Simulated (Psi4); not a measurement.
Intermolecular potential of C3H12Si3 ··· H2 (SMILES C1[SiH2]C[SiH2]C[SiH2]1 and [H][H]). Monomers: optimised at B3LYP-D3(BJ) (def2-SVP and def2-TZVP), held rigid. Orientation: lowest of the rigid-body minima from ten starts at GFN2-xTB. Only R, the distance of the centres of mass, is varied, so the lowest point isn't the relaxed dimer.

PBE/def2-TZVP, counterpoise-corrected (Psi4); PBE-D3(BJ)/def2-TZVP, counterpoise-corrected (Psi4); PBE0/def2-TZVP, counterpoise-corrected (Psi4); SAPT0/jun-cc-pVDZ, frozen core (Psi4).

Interaction energies in kJ/mol; the last columns give the difference from SAPT0:

```csv
R / Å,PBE/def2-TZVP,PBE-D3(BJ)/def2-TZVP,PBE0/def2-TZVP,SAPT0/jun-cc-pVDZ,PBE/def2-TZVP − SAPT0/jun-cc-pVDZ,PBE-D3(BJ)/def2-TZVP − SAPT0/jun-cc-pVDZ,PBE0/def2-TZVP − SAPT0/jun-cc-pVDZ
4.52,2.38,-0.76,2.68,4.19,-1.82,-4.95,-1.51
4.73,0.53,-2.16,0.83,1.61,-1.08,-3.78,-0.78
4.94,-0.34,-2.62,-0.04,0.31,-0.66,-2.93,-0.35
5.11,-0.66,-2.63,-0.37,-0.21,-0.46,-2.42,-0.16
5.31,-0.79,-2.42,-0.51,-0.47,-0.32,-1.94,-0.04
5.61,-0.73,-1.93,-0.50,-0.54,-0.19,-1.39,0.04
5.97,-0.53,-1.34,-0.36,-0.44,-0.08,-0.89,0.08
6.43,-0.29,-0.78,-0.20,-0.30,0.01,-0.48,0.10
7.14,-0.10,-0.33,-0.07,-0.16,0.06,-0.17,0.09
8.17,-0.02,-0.11,-0.02,-0.07,0.05,-0.04,0.05
9.44,-0.01,-0.04,-0.01,-0.03,0.02,-0.01,0.02
```

PBE/def2-TZVP is furthest from SAPT0/jun-cc-pVDZ at 4.52 (-1.82 kJ/mol, below); its mean absolute difference over the points is 0.43 kJ/mol.

PBE-D3(BJ)/def2-TZVP is furthest from SAPT0/jun-cc-pVDZ at 4.52 (-4.95 kJ/mol, below); its mean absolute difference over the points is 1.73 kJ/mol.

PBE0/def2-TZVP is furthest from SAPT0/jun-cc-pVDZ at 4.52 (-1.51 kJ/mol, below); its mean absolute difference over the points is 0.29 kJ/mol.
